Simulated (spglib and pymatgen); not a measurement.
**MnO structure problem**

Space group P6₃mc (No. 186); a = b = 3.4200 Å, c = 5.3472 Å, α = β = 90.00°, γ = 120.00°

```
atom  site  symmetry       x       y       z
----  ----  --------  ------  ------  ------
Mn      2b       3m.  0.6667  0.3333  0.4987
O       2b       3m.  0.3333  0.6667  0.3877
```

Which lines does a powder of this crystal give with Cu Kα radiation (λ = 1.54184 Å)?

Simulated powder pattern, Cu Kα, λ = 1.54184 Å (kinematic, ideal powder, no thermal factors, no anomalous dispersion; the 30 strongest lines at most, above 1 %, up to 2θ = 90°):

```json
[
 {"2θ (°)": "30.17", "I/Imax (%)": "66", "hkl": "(1 0 -1 0)"},
 {"2θ (°)": "33.52", "I/Imax (%)": "46", "hkl": "(0002)"},
 {"2θ (°)": "34.62", "I/Imax (%)": "100", "hkl": "(1 0 -1 1)"},
 {"2θ (°)": "45.72", "I/Imax (%)": "27", "hkl": "(1 0 -1 2)"},
 {"2θ (°)": "53.59", "I/Imax (%)": "44", "hkl": "(1 1 -2 0)"},
 {"2θ (°)": "60.64", "I/Imax (%)": "36", "hkl": "(1 0 -1 3)"},
 {"2θ (°)": "62.74", "I/Imax (%)": "6.3", "hkl": "(2 0 -2 0)"},
 {"2θ (°)": "64.71", "I/Imax (%)": "33", "hkl": "(1 1 -2 2)"},
 {"2θ (°)": "65.39", "I/Imax (%)": "15", "hkl": "(2 0 -2 1)"},
 {"2θ (°)": "70.44", "I/Imax (%)": "2.2", "hkl": "(0004)"},
 {"2θ (°)": "73.04", "I/Imax (%)": "5.6", "hkl": "(2 0 -2 2)"},
 {"2θ (°)": "78.50", "I/Imax (%)": "2.4", "hkl": "(1 0 -1 4)"},
 {"2θ (°)": "85.19", "I/Imax (%)": "12", "hkl": "(2 0 -2 3)"},
 {"2θ (°)": "87.05", "I/Imax (%)": "4.4", "hkl": "(2 1 -3 0)"},
 {"2θ (°)": "89.43", "I/Imax (%)": "12", "hkl": "(2 1 -3 1)"}
]
```

Coordinates from mp-999539 of the Materials Project (computed, not measured). Worked out with spglib and pymatgen to 0.01 Å.
